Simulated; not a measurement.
Output of an unnamed-code run (abridged):

```
WARN dft: RAYON_NUM_THREADS=1 ignored (pool sized by the plan → 1); use --threads N
Pseudopotentials: kind: paw
Pseudopotential: Cs, paw, valence charge 9
Pseudopotential: Na, paw, valence charge 9
Pseudopotential: Ti, paw, valence charge 12
Pseudopotential: O, paw, valence charge 6
Crystal: 12 atoms, lattice volume = 196.288 Å³
Basis set: ecut = 420 eV, 3863 PW (Γ), exchange–correlation on 90×90×80 points (8 copies of the dense FFT grid, shifted against one another)
Bands: 60, of which v1, the nominal top of the filled ones, is band 48 counted from 1 (47 counted from 0)
Symmetry: 8 space group operations
Space group: Cmcm (ITA 63), of the structure as read, at distance tolerance 5.8e-5 Å
k-points: 8 of 27
PAW frozen core: Cs, regenerated for the run's functional, and the local potential with it
PAW frozen core: Na, regenerated for the run's functional, and the local potential with it
PAW frozen core: Ti, regenerated for the run's functional, and the local potential with it
PAW frozen core: O, regenerated for the run's functional, and the local potential with it
Initial density: superposition of atomic densities (neutral atoms: chi_scale 0, normalization atom), corrected by the library's trained network
Initial wavefunctions: pseudopotential atomic-orbital guess
Eigensolver: davidson
Functional: x = pbesol(κ = 0.804, μ = 0.12345679012345678), c = pbesol(β = 0.046)
SCF iter   1: F=—  HF=-22450.542799 eV  |F-HF|=—  |Δ(HF+E_count)|=         —  Δρ=1.23e-2  dr2=2.62e-1  ethr=1.77e-3  ⟨swp⟩=6.5  Hψ=2036  notcnv=0  defer=1
all-band conjugate gradients solve this SCF's bands
preconditioner: auto → Resta (q_TF=auto, 2.422 Å⁻¹)
SCF iter   2: F=—  HF=-22450.498541 eV  |F-HF|=—  |Δ(HF+E_count)|=   4.43e-2  Δρ=6.63e-3  dr2=9.03e-2  ethr=2.72e-4  ⟨swp⟩=2.2  Hψ=856  notcnv=0  defer=34
SCF iter   3: F=—  HF=-22450.483871 eV  |F-HF|=—  |Δ(HF+E_count)|=   1.47e-2  Δρ=1.64e-3  dr2=5.31e-3  ethr=9.40e-5  ⟨swp⟩=2.5  Hψ=663  notcnv=0  defer=34
SCF iter   4: F=—  HF=-22450.483506 eV  |F-HF|=—  |Δ(HF+E_count)|=   3.65e-4  Δρ=6.65e-4  dr2=1.04e-3  ethr=5.53e-6  ⟨swp⟩=2.0  Hψ=682  notcnv=0  defer=34
SCF iter   5: F=—  HF=-22450.483570 eV  |F-HF|=—  |Δ(HF+E_count)|=   6.39e-5  Δρ=3.86e-4  dr2=2.65e-4  ethr=1.08e-6  ⟨swp⟩=2.0  Hψ=662  notcnv=0  defer=34
SCF iter   6: F=—  HF=-22450.483602 eV  |F-HF|=—  |Δ(HF+E_count)|=   3.23e-5  Δρ=7.26e-5  dr2=9.62e-6  ethr=2.76e-7  ⟨swp⟩=2.0  Hψ=655  notcnv=0  defer=34
SCF iter   7: F=—  HF=-22450.483453 eV  |F-HF|=—  |Δ(HF+E_count)|=   1.49e-4  Δρ=1.80e-5  dr2=6.37e-7  ethr=1.00e-8  ⟨swp⟩=2.0  Hψ=775  notcnv=0  defer=34
SCF iter   8: F=-22450.483453 eV  HF=-22450.483453 eV  |F-HF|=3.04e-8  |Δ(HF+E_count)|=   3.22e-7  Δρ=4.85e-6  dr2=4.89e-8  ethr=1.04e-10  ⟨swp⟩=10.0  Hψ=2132  notcnv=0
SCF 1 converged in 8 iterations: F = -22450.483453 eV  dr2 = 4.89e-8
SCF converged after 8 iterations
Free energy (F): -22450.483453 eV
Harris-Foulkes:  -22450.483453 eV  (|F-HF|=3.04e-8)
Internal energy: -22450.483453 eV  (E = F + TS)
E sigma→0 (E₀):  -22450.483453 eV
Fermi energy:    7.462308 eV
--- Per-component energies (eV) ---
  E_band       = -900.234475
  E_kinetic    = 2119.464845
  E_local      = -8144.381833  (includes V_loc(G=0)·N_el)
  E_nonlocal   = 593.055526
  E_hartree    = 3181.102087
  E_xc         = -1058.229784
  E_vxc        = -1162.807696  (∫ρ·V_xc dr)
  E_paw        = -13426.947944  (= ΣΔE_a)
  E_vpaw       = -667.786667  (= ΣTr[D̂ρ^β])
  E_aug_tail   = 0.014828  (compensation charges beyond the density's cutoff)
  E_ewald      = -5715.449383
  E_core_change = 0.888204  (= ΣΔE_core)
  E_smearing   = -0.000000  (= −TS)
  E_closure    = 0.000000  (closes the sum)
  Σ components = -22450.483453   (vs F -22450.483453, Δ=0.00e0)
--- Forces (eV/Å), atoms counted from 1 ---
  atom   1  Cs     0.00000000    -0.05095027    -0.00000000
  atom   2  Cs     0.00000000     0.05095027     0.00000000
  atom   3  Na     0.00000000     0.04828198     0.00000000
  atom   4  Na     0.00000000    -0.04828198    -0.00000000
  atom   5  Ti     0.00000000     0.13990767     0.00000000
  atom   6  Ti     0.00000000    -0.13990767    -0.00000000
  atom   7  O      0.00000000    -0.49045319    -0.00000000
  atom   8  O      0.00000000     0.49045319     0.00000000
  atom   9  O     -0.33973403    -0.00000000     0.00000000
  atom  10  O      0.33973403     0.00000000    -0.00000000
  atom  11  O      0.33973403    -0.00000000     0.00000000
  atom  12  O     -0.33973403     0.00000000     0.00000000
  max |Σ_I F_I| component: 5.90e-17 eV/Å
--- Stress (GPa, compression-positive) ---
       -3.749592       0.000000      -0.000000
        0.000000      -3.528950      -0.000000
       -0.000000      -0.000000      -4.305464
  P = ⅓ Tr σ = -3.8613 GPa (-38.613 kbar)
  The stress holds the Pulay correction. Without it, at fixed plane waves, as pw.x and ABINIT print it: P = -4.2547 GPa
--- Band table (eV; the first three rows and the last of 8) ---
  k-point 0: bands = ["-49.4760", "-49.4499", "-43.4982", "-43.4949", "-26.0323", "-25.9975", "-25.9512", "-25.8892", "-25.8146", "-25.7351", "-15.6495", "-15.6338", "-15.6134", "-15.5866", "-15.5788", "-15.5523", "-13.9339", "-13.8475", "-10.2827", [...]
  k-point 1: bands = ["-49.4630", "-49.4630", "-43.4965", "-43.4965", "-26.0143", "-26.0143", "-25.8520", "-25.8520", "-25.8448", "-25.8448", "-15.6441", "-15.6441", "-15.5988", "-15.5988", "-15.5653", "-15.5653", "-13.8772", "-13.8772", "-9.9756", [...]
  k-point 2: bands = ["-49.4760", "-49.4499", "-43.4982", "-43.4949", "-26.0323", "-25.9975", "-25.9513", "-25.8892", "-25.8146", "-25.7351", "-15.6499", "-15.6338", "-15.6143", "-15.5864", "-15.5788", "-15.5523", "-13.9233", "-13.8516", "-10.2955", [...]
  k-point 7: bands = ["-49.4630", "-49.4630", "-43.4965", "-43.4965", "-26.0144", "-26.0144", "-25.8521", "-25.8521", "-25.8447", "-25.8447", "-15.6462", "-15.6462", "-15.5980", "-15.5980", "-15.5644", "-15.5644", "-13.8783", "-13.8783", "-9.9903", [...]
```

The structure:

```xyz
12
Lattice="3.0376 -5.6972 0.0000 3.0376 5.6972 0.0000 0.0000 0.0000 5.6711" Properties=species:S:1:pos:R:3 pbc="T T T"
Cs     3.0376    -2.6474     1.4178
Cs     3.0376     2.6474     4.2534
Na     3.0376    -0.8411     4.2534
Na     3.0376     0.8411     1.4178
Ti     3.0376    -5.1404     4.2534
Ti     3.0376     5.1404     1.4178
O      3.0376    -3.3701     4.2534
O      3.0376     3.3701     1.4178
O      1.2802     0.0000     2.8356
O      4.7950     0.0000     2.8356
O      4.7950     0.0000     0.0000
O      1.2802     0.0000     0.0000
```

Task: What input produced this log?

Result: Other spellings and defaults could give the same log, and not every line can be read from it. The input that was run (DFT, PBEsol, plane waves, default PAW files made with PBE):

Input for the unnamed code:
```yaml
crystal:
  lattice:
    - [3.037605, -5.697205, 0.000000]
    - [3.037605, 5.697205, 0.000000]
    - [0.000000, 0.000000, 5.671140]
  atoms:
    - { symbol: Cs, position_ang: [3.037605, -2.647377, 1.417785] }
    - { symbol: Cs, position_ang: [3.037605, 2.647377, 4.253355] }
    - { symbol: Na, position_ang: [3.037605, -0.841135, 4.253355] }
    - { symbol: Na, position_ang: [3.037605, 0.841135, 1.417785] }
    - { symbol: Ti, position_ang: [3.037605, -5.140360, 4.253355] }
    - { symbol: Ti, position_ang: [3.037605, 5.140360, 1.417785] }
    - { symbol: O, position_ang: [3.037605, -3.370125, 4.253355] }
    - { symbol: O, position_ang: [3.037605, 3.370125, 1.417785] }
    - { symbol: O, position_ang: [1.280168, 0.000000, 2.835570] }
    - { symbol: O, position_ang: [4.795042, -0.000000, 2.835570] }
    - { symbol: O, position_ang: [4.795042, -0.000000, 0.000000] }
    - { symbol: O, position_ang: [1.280168, 0.000000, 0.000000] }
basis:
  ecutwfc: 420.0
kpoints:
  mp_grid:
    grid: [3, 3, 3]
    shift: [0.5, 0.5, 0.5]
hamiltonian:
  xc: pbesol
  pseudopotentials:
    kind: paw
scf:
  occupations:
    method: gaussian
    width: 0.02
output:
  forces: true
  eigenvalues: true
  stress: true
```

The starting cell comes from a database of computed structures (which also holds hypothetical and non-ambient phases and stackings), without a prior relaxation at this level. With a pressure of about -4 GPa the cell is away from its equilibrium volume at this level. The unnamed code's pressure includes its estimate of the finite-basis (Pulay) stress. The shifted mesh does not hold Γ, so a gap read on it misses any band edge there.

The unnamed code is a program for electronic structure.
